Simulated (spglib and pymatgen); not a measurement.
Simulated powder pattern, Fe Kα, λ = 1.93735 Å (kinematic, ideal powder, no thermal factors, no anomalous dispersion; the 14 strongest lines at most, above 1 %, up to 2θ = 90°):

```
2θ (°)  I/Imax (%)
------  ----------
33.47          9.6
34.34           15
40.14           50
43.14          100
43.85           10
49.35           33
51.99           22
63.80          6.0
65.96           11
70.31          5.3
71.86           16
73.95           13
74.50           20
88.67           11
```

Task: Which structure gives this pattern?
A) YbIn2Au, Cmcm (No. 63), a = 4.5889 Å, b = 10.8222 Å, c = 7.7222 Å, α = β = γ = 90.00°
B) Yb(FeGe)2, I4/mmm (No. 139), a = b = 3.8913 Å, c = 10.7067 Å, α = β = γ = 90.00°
C) YbIn2Pd, Cmcm (No. 63), a = 4.4862 Å, b = 10.2507 Å, c = 7.9584 Å, α = β = γ = 90.00°
D) Yb2InGe2, P4/mbm (No. 127), a = b = 7.3372 Å, c = 4.4200 Å, α = β = γ = 90.00°

Result: D, Yb2InGe2, P4/mbm (No. 127), a = b = 7.3372 Å, c = 4.4200 Å, α = β = γ = 90.00°

Other candidates: YbIn2Au, DFT-relaxed, Materials Project mp-20746; Yb(FeGe)2, DFT-relaxed, Materials Project mp-20510; YbIn2Pd, DFT-relaxed, Materials Project mp-20240.

Coordinates from mp-20591 of the Materials Project (computed, not measured). (spglib and pymatgen; tolerance 0.01 Å.)
